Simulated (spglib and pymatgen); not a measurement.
Space group C2/m (No. 12); a = 8.421 Å, b = 5.494 Å, c = 6.844 Å, α = 90.00°, β = 92.12°, γ = 90.00°

```tsv
atom	site	symmetry	x	y	z
Cr	2a	2/m	0.0000	0.0000	0.0000
Cr	4i	m	0.1465	0.5000	0.2227
Ag	2c	2/m	0.5000	0.5000	0.5000
O	4i	m	0.2616	0.0000	0.5664
O	4i	m	0.2756	0.5000	0.0480
O	8j	1	0.0330	0.2469	0.2043
```

Task: Which lines does a powder of this crystal give with Cu Kα1 radiation (λ = 1.54056 Å)?

Result: Simulated powder pattern, Cu Kα1, λ = 1.54056 Å (kinematic, ideal powder, no thermal factors, no anomalous dispersion; the 30 strongest lines at most, above 1 %, up to 2θ = 90°):

```tsv
2θ (°)	d (Å)	I/Imax (%)	hkl
19.28	4.600	58	(110)
21.10	4.208	38	(200)
23.06	3.853	100	(-1 1 1)
24.41	3.644	11	(-2 0 1)
25.24	3.526	41	(201)
32.27	2.771	62	(-1 1 2)
32.57	2.747	53	(020)
32.92	2.718	87	(112)
33.11	2.703	12	(-2 0 2)
35.92	2.498	72	(310)
39.50	2.280	9.3	(003)
41.64	2.167	17	(221)
42.16	2.142	18	(022)
42.96	2.104	9.4	(400)
44.46	2.036	12	(-2 0 3)
47.13	1.927	21	(-2 2 2)
48.08	1.891	15	(222)
50.02	1.822	15	(-4 0 2)
51.81	1.763	9.7	(402)
52.73	1.735	9.6	(-1 3 1)
53.55	1.710	12	(004)
55.40	1.657	11	(313)
57.93	1.591	11	(-1 3 2)
58.34	1.580	15	(132)
60.31	1.533	14	(330)
60.97	1.518	18	(-4 2 2)+(403)
62.55	1.484	22	(422)
64.10	1.452	9.4	(024)
65.03	1.433	11	(-3 1 4)
68.22	1.374	10	(040)
```

The structure is the DFT-relaxed one (GGA, GGA+U or r2SCAN) of Materials Project entry mp-546111. (spglib and pymatgen; tolerance 0.01 Å.)
